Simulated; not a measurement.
DFT, LDA, plane waves, the program's default PAW files: WOF3, atoms displaced (from the phase in space group 19, mp-753398) (O4F12W4), 20 atoms, spin-polarised from a ferromagnetic start (2 μB on W). Basis and mesh were picked for this test and aren't claimed converged.

```json
{
  "cell": "4.97, 5.55, 9.16 Å; 90, 90, 90°",
  "distance_to_the_nearest_atom": "1.76 to 2.08 Å",
  "task": "single point",
  "k mesh": "4×4×2",
  "hamiltonian.xc": "lda",
  "kind_of_files": "paw",
  "scf.occupations.method": "fermi_dirac",
  "scf.occupations.width": "0.05 eV",
  "output.forces": "true",
  "magnetization.spin_polarized": "true",
  "binding of workers (--pin)": "off",
  "k-point pools (--kpoint-pools)": "1",
  "memory maximum (--max-ram)": "8GiB",
  "accuracy": "medium (default)",
  "basis.precision": "auto (default)",
  "basis.xc_grid": "1 (default)",
  "scf.eigensolver.kind": "auto (default)",
  "scf.convergence.dr2_threshold": "1e-07 (default)",
  "scf.lower_state_search": "light (default)",
  "k-points after symmetry (for each spin)": "20",
  "bands_at_the_start": "106",
  "electrons": "164",
  "plane waves at Γ": "4965",
  "cutoff (eV)": "420",
  "FFT grid": "36×40×64",
  "symmetry_operations": "1"
}
```

Settings of this run: scf.mixing.algorithm = auto, scf.mixing.preconditioner = kerker; 4 threads.

```
iteration  dr2 (eV)     Hψ
---------  --------  -----
1            4.69e1  15019
2            1.13e1   7573
3            2.48e0   5231
4           5.51e-1   7976
5           1.29e-1   6849
6           3.90e-2   6918
7           1.36e-2   5962
8           5.75e-3   7140
9           2.74e-3   6548
10          8.17e-4   6456
11          2.89e-4   6130
12          1.60e-4   6460
13          6.43e-5   6722
14          3.07e-5   6197
15          1.20e-5   6354
16          4.96e-6   6448
17          1.67e-6   6832
18          5.52e-7   6552
19          2.58e-7   6994
20          1.41e-7   6079
21          4.77e-8   6442
22          7.47e-8  11057
23          5.18e-8   9619
```

It converged after 23 SCF iterations (all cycles of the run, searches included).

Q: Which change of one setting makes this cycle converge in far fewer steps?

A: Several could match; the one computed here: scf.mixing.preconditioner = ldos (12 SCF iterations (all cycles of the run, searches included)), all else kept. The other changes of this size gave: scf.mixing.preconditioner = local_kerker (15); scf.mixing.preconditioner = none (18); scf.mixing.preconditioner = resta (18); scf.mixing.preconditioner = auto (default) (23); scf.mixing.preconditioner = kerker_dos (23). The first change moves the result by: energy under 0.001 meV/atom, forces (largest component) 0.13 meV/Å, magnetization under 0.001 μB/atom, absolute magnetization under 0.001 μB/atom. Counts are of single runs.

Keys are those of the program.
